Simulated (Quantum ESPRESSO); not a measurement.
## A self-consistent single point of NaI (P1, 2 atoms in the cell) with Quantum ESPRESSO

Level of theory: LDA (PZ), GBRV 1.5 ultrasoft (LDA) pseudopotentials (plane waves; Quantum ESPRESSO).

Input as run:

```fortran
&control
    calculation = 'scf'
    prefix = 'pwscf'
    outdir = './out'
    pseudo_dir = './'
    tprnfor = .true.
    tstress = .true.
/
&system
    ibrav = 0
    nat = 2
    ntyp = 2
    ecutwfc = 40
    ecutrho = 200
    occupations = 'fixed'
    nbnd = 14
/
&electrons
    conv_thr = 1e-8
    mixing_beta = 0.7
/
ATOMIC_SPECIES
Na    22.9898  na_lda_v1.5.uspp.F.UPF
I    126.9045  i_lda_v1.uspp.F.UPF
ATOMIC_POSITIONS angstrom
Na    0.0088899251    0.0100776088   -0.0054684948
I     3.2097650749    3.2085773912    3.2241234948
K_POINTS automatic
7 7 7  0 0 0
CELL_PARAMETERS angstrom
   0.0000000000     3.2186550000     3.2186550000
   3.2186550000     0.0000000000     3.2186550000
   3.2186550000     3.2186550000     0.0000000000
```

The program printed (abridged):

```
     G-vector sticks info
     --------------------
     sticks:   dense  smooth     PW     G-vecs:    dense   smooth      PW
     Sum        1027     817    253                21595    15353    2637

     bravais-lattice index     =            0
     lattice parameter (alat)  =       8.6018  a.u.
     unit-cell volume          =     450.0387 (a.u.)^3
     number of atoms/cell      =            2
     number of atomic types    =            2
     number of electrons       =        16.00
     number of Kohn-Sham states=           14
     kinetic-energy cutoff     =      40.0000  Ry
     charge density cutoff     =     200.0000  Ry
     scf convergence threshold =      1.0E-08
     mixing beta               =       0.7000
     number of iterations used =            8  plain     mixing
     Exchange-correlation= SLA  PZ   NOGX NOGC
                           (   1   1   0   0   0   0   0)

     crystal axes: (cart. coord. in units of alat)
               a(1) = (   0.000000   0.707107   0.707107 )
               a(2) = (   0.707107   0.000000   0.707107 )
               a(3) = (   0.707107   0.707107   0.000000 )

     reciprocal axes: (cart. coord. in units 2 pi/alat)
               b(1) = ( -0.707107  0.707107  0.707107 )
               b(2) = (  0.707107 -0.707107  0.707107 )
               b(3) = (  0.707107  0.707107 -0.707107 )

     ./na_lda_v1.5.uspp.F.UPF
     Pseudo is Ultrasoft, Zval =  9.0
     Using radial grid of  819 points,  5 beta functions with:
     Q(r) pseudized with  8 coefficients,  rinner =    1.250   1.250   1.250
                                                       1.250   1.250

     ./i_lda_v1.uspp.F.UPF
     Pseudo is Ultrasoft + core correction, Zval =  7.0
     Using radial grid of  893 points,  6 beta functions with:
     Q(r) pseudized with  8 coefficients,  rinner =    1.500   1.500   1.500
                                                       1.500   1.500

     atomic species   valence    mass     pseudopotential
     Na                9.00    22.98980     Na( 1.00)
     I                 7.00   126.90450     I ( 1.00)

     No symmetry found

   Cartesian axes

     site n.     atom                  positions (alat units)
         1        Na     tau(   1) = (   0.0019530   0.0022140  -0.0012014  )
         2        I      tau(   2) = (   0.7051538   0.7048928   0.7083082  )

     number of k points=   172

     Number of k-points >= 100: set verbosity='high' to print them.

     Dense  grid:    21595 G-vectors     FFT dimensions: (  40,  40,  40)

     Smooth grid:    15353 G-vectors     FFT dimensions: (  36,  36,  36)

     Initial potential from superposition of free atoms

     starting charge      15.9944, renormalised to      16.0000

     Self-consistent Calculation

     iteration #  1     ecut=    40.00 Ry     beta= 0.70
     Davidson diagonalization with overlap
     ethr =  1.00E-02,  avg # of iterations =  7.2

     Threshold (ethr) on eigenvalues was too large:
     Diagonalizing with lowered threshold

     Davidson diagonalization with overlap
     ethr =  1.03E-04,  avg # of iterations =  4.3

     total energy              =    -160.00464772 Ry
     estimated scf accuracy    <       0.01598767 Ry

     iteration #  2     ecut=    40.00 Ry     beta= 0.70
     Davidson diagonalization with overlap
     ethr =  9.99E-05,  avg # of iterations =  2.0

     total energy              =    -160.00814261 Ry
     estimated scf accuracy    <       0.00200285 Ry

     iteration #  3     ecut=    40.00 Ry     beta= 0.70
     Davidson diagonalization with overlap
     ethr =  1.25E-05,  avg # of iterations =  2.8

     total energy              =    -160.00855987 Ry
     estimated scf accuracy    <       0.00007631 Ry

     iteration #  4     ecut=    40.00 Ry     beta= 0.70
     Davidson diagonalization with overlap
     ethr =  4.77E-07,  avg # of iterations =  4.1

     total energy              =    -160.00856870 Ry
     estimated scf accuracy    <       0.00000113 Ry

     iteration #  5     ecut=    40.00 Ry     beta= 0.70
     Davidson diagonalization with overlap
     ethr =  7.08E-09,  avg # of iterations =  4.2

     total energy              =    -160.00856967 Ry
     estimated scf accuracy    <       0.00000008 Ry

     iteration #  6     ecut=    40.00 Ry     beta= 0.70
     Davidson diagonalization with overlap
     ethr =  5.30E-10,  avg # of iterations =  2.6

     End of self-consistent calculation

     Number of k-points >= 100: set verbosity='high' to print the bands.

     highest occupied, lowest unoccupied level (ev):     1.6008    4.9705

!    total energy              =    -160.00856969 Ry
     estimated scf accuracy    <          7.8E-09 Ry

     The total energy is the sum of the following terms:
     one-electron contribution =     -84.90778042 Ry
     hartree contribution      =      46.62542008 Ry
     xc contribution           =     -61.44409955 Ry
     ewald contribution        =     -60.28210979 Ry

     convergence has been achieved in   6 iterations

     Forces acting on atoms (cartesian axes, Ry/au):

     atom    1 type  1   force =    -0.00053834   -0.00061063    0.00033000
     atom    2 type  2   force =     0.00053834    0.00061063   -0.00033000

     Total force =     0.001242     Total SCF correction =     0.000011

          total   stress  (Ry/bohr**3)                   (kbar)     P=      -13.90
  -0.00009444  -0.00000008   0.00000004          -13.89       -0.01        0.01
  -0.00000008  -0.00009433   0.00000005           -0.01      -13.88        0.01
   0.00000004   0.00000005  -0.00009468            0.01        0.01      -13.93

   JOB DONE.
```

The run converged in 6 iterations.

The starting cell comes from a database of computed structures (which also holds hypothetical and non-ambient phases and stackings), without a prior relaxation at this level. Its atoms were displaced at random from the sites of space group no. 225. Spin-orbit coupling is off.
